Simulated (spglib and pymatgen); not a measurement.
**SmYCu$_{4}$ in Imm2**

Space group Imm2 (No. 44); a = 4.2866 Å, b = 6.9187 Å, c = 7.2788 Å, α = β = γ = 90.00°

| atom | site | symmetry | x | y | z |
|---|---|---|---|---|---|
| Sm | 2a | mm2 | 0.0000 | 0.0000 | 0.4578 |
| Y | 2b | mm2 | 0.5000 | 0.0000 | 0.0400 |
| Cu | 4d | m.. | 0.0000 | 0.1971 | 0.8348 |
| Cu | 4d | m.. | 0.0000 | 0.3009 | 0.1663 |

### Question
Decompose the zone-centre vibrations into irreducible representations and say which are IR or Raman active.

### Answer
Point group mm2, 6 atoms in the primitive cell, 18 modes. Γ = 6A1 + 2A2 + 4B1 + 6B2. Acoustic: A1 + B1 + B2. IR active: 5A1 + 3B1 + 5B2. Raman active: 5A1 + 2A2 + 3B1 + 5B2. Silent: none. (Labels as in phonopy's character tables, standard setting.)

### Question
State what symmetry allows for the dielectric, piezoelectric and elastic tensors.

### Answer
| Item | Value |
|---|---|
| Point group | mm2 |
| Centre of inversion | no |
| Chiral (Sohncke) group | no |
| Spontaneous polarisation | allowed, components z |
| Dielectric tensor | 3 independent; non-zero ε11, ε22, ε33 |
| Piezoelectric tensor | 5 independent; non-zero d15, d24, d31, d32, d33 |
| Elastic tensor | 9 independent; non-zero C11, C12, C13, C22, C23, C33, C44, C55, C66 |

(Cartesian frame: a along x, b in the xy plane; Voigt indices.)

The structure is the DFT-relaxed one (GGA, GGA+U or r2SCAN) of Materials Project entry mp-1218988. By spglib and pymatgen, symprec 0.01 Å.
